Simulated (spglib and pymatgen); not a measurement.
# PrZn₂ in Imma

Space group Imma (No. 74); a = 4.6029 Å, b = 7.5406 Å, c = 7.4167 Å, α = 90.00°, β = 90.00°, γ = 90.00°

```tsv
atom	site	symmetry	x	y	z
Pr	4e	mm2	0.0000	0.2500	0.5427
Zn	8h	m..	0.0000	0.0603	0.1645
```

In the conventional cell, repeated periodically, the Zn atom at (0.0000, 0.0603, 0.1645) of the first cell is replaced by Sc; no atom relaxes.

### Question
What space group results, and how do the sites split?

### Answer
Monoclinic, point group m (order 2, from 8), Pearson symbol mP12. Sites in one of the equivalent settings:

Space group Pm (No. 6); a = 7.417 Å, b = 4.603 Å, c = 7.541 Å, α = β = γ = 90.00°

```tsv
atom	site	symmetry	x	y	z
Pr	1a	m	0.5427	0.0000	0.2500
Pr	1a	m	0.4573	0.0000	0.7500
Zn	1b	m	0.6645	0.5000	0.9397
Zn	1b	m	0.3355	0.5000	0.0603
Zn	1a	m	0.1645	0.0000	0.0603
Sc	1a	m	0.8355	0.0000	0.9397
Pr	1b	m	0.0427	0.5000	0.7500
Pr	1b	m	0.9573	0.5000	0.2500
Zn	1a	m	0.1645	0.0000	0.4397
Zn	1a	m	0.8355	0.0000	0.5603
Zn	1b	m	0.6645	0.5000	0.5603
Zn	1b	m	0.3355	0.5000	0.4397
```

The structure is the DFT-relaxed one (GGA, GGA+U or r2SCAN) of Materials Project entry mp-1072856. Analysis: spglib and pymatgen, 0.01 Å.
